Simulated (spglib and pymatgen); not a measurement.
**AgAuO2 in P2₁/c**

Space group P2₁/c (No. 14); a = 5.612 Å, b = 3.879 Å, c = 5.479 Å, α = γ = 90.00°, β = 104.01°

```
atom  site  symmetry       x       y       z
----  ----  --------  ------  ------  ------
Ag      2d        -1  0.5000  0.0000  0.5000
Au      2a        -1  0.0000  0.0000  0.0000
O       4e         1  0.2002  0.2943  0.2774
```

**Question.** What layers does a cut along (110) meet, and what is the surface unit cell?

**Answer.** Surface mesh 5.479 Å × 6.822 Å, angle 101.5°, area 36.63 Å². The stacking repeats (up to a lateral shift) every 3.159 Å. Layers (atoms within 0.1 Å grouped), per mesh:

| layer | height (Å) | atoms | formal charge | gap to next (Å) |
|---|---|---|---|---|
| 1 | 0.00 | Ag Au | +4 | 1.28 |
| 2 | 1.28 | O | -2 | 0.30 |
| 3 | 1.58 | O2 Ag Au | 0 | 0.30 |
| 4 | 1.88 | O | -2 | 1.28 |

With formal charges Ag +1, Au +3, O -2: the layers are charged, but a repeat unit that starts at layer 3 has no dipole, Tasker type II (non-polar for that cut).

The structure is the DFT-relaxed one (GGA, GGA+U or r2SCAN) of Materials Project entry mp-996983. By spglib and pymatgen, symprec 0.01 Å.
